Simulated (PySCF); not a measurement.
Gas-phase reaction: 3 WOF4 + 2 O3 ⇌ 3 WO2F2 + 3 F2O

Method: PySCF energies plus ideal-gas RRHO corrections (1 bar). † marks an energy on the PBE0/def2-TZVP geometry and frequencies; other levels use their own. MP2 and CCSD(T) freeze the core. All species are closed-shell singlets. B3LYP is the form with VWN-RPA correlation. W: scalar-relativistic def2 core potential, no spin-orbit coupling. WO2F2: computed as isolated molecules; such fragments, hydroxides, amides, oligomers or adducts are transient or little studied in the gas. MP2 isn't extrapolated to the basis-set limit. CCSD(T) isn't extrapolated to the basis-set limit. Strong static correlation: O3. Warning, large T1 diagnostic: O3, WO2F2, WOF4 (CCSD(T)/def2-SVP†).

```
level               ΔH°(298 K), kJ
------------------  --------------
B3LYP/def2-TZVP†               962
CCSD(T)/def2-SVP†                ?
MP2/def2-SVP†                 1090
MP2/def2-TZVPP†                  ?
PBE/def2-SVP                  1057
PBE/def2-TZVP†                   ?
PBE0/def2-SVP†                1037
ωB97X-V/def2-TZVP†               ?
```

**Question.** Fill in the missing entries.

**Answer.** 
- CCSD(T)/def2-SVP†, ΔH°(298 K), kJ: 1034
- MP2/def2-TZVPP†, ΔH°(298 K), kJ: 1055
- PBE/def2-TZVP†, ΔH°(298 K), kJ: 981
- ωB97X-V/def2-TZVP†, ΔH°(298 K), kJ: 976
